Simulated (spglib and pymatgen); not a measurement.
# Rb2NaAlF6 in Fm-3m

Space group Fm-3m (No. 225); a = 8.4493 Å, b = 8.4493 Å, c = 8.4493 Å, α = 90.00°, β = 90.00°, γ = 90.00°

```json
[
 {"atom": "Rb", "site": "8c", "symmetry": "-43m", "x": "0.2500", "y": "0.2500", "z": "0.2500"},
 {"atom": "Na", "site": "4b", "symmetry": "m-3m", "x": "0.5000", "y": "0.5000", "z": "0.5000"},
 {"atom": "Al", "site": "4a", "symmetry": "m-3m", "x": "0.0000", "y": "0.0000", "z": "0.0000"},
 {"atom": "F", "site": "24e", "symmetry": "4m.m", "x": "0.0000", "y": "0.0000", "z": "0.2189"}
]
```

Problem. Decompose the zone-centre vibrations into irreducible representations and say which are IR or Raman active.

Solution. Point group m-3m, 10 atoms in the primitive cell, 30 modes. Γ = A1g + Eg + T1g + 2T2g + 5T1u + T2u. Acoustic: T1u. IR active: 4T1u. Raman active: A1g + Eg + 2T2g. Silent: T1g + T2u. (Labels as in phonopy's character tables, standard setting.)

Problem. State what symmetry allows for the dielectric, piezoelectric and elastic tensors.

Solution. 
| Quantity | Result |
|---|---|
| Point group | m-3m |
| Centre of inversion | yes |
| Chiral (Sohncke) group | no |
| Spontaneous polarisation | forbidden |
| Dielectric tensor | 1 independent; non-zero ε11, ε22, ε33 |
| Piezoelectric tensor | all zero |
| Elastic tensor | 3 independent; non-zero C11, C12, C13, C22, C23, C33, C44, C55, C66 |

(Cartesian frame: a along x, b in the xy plane; Voigt indices.)

Coordinates from mp-1079583 of the Materials Project (computed, not measured). (spglib and pymatgen; tolerance 0.01 Å.)
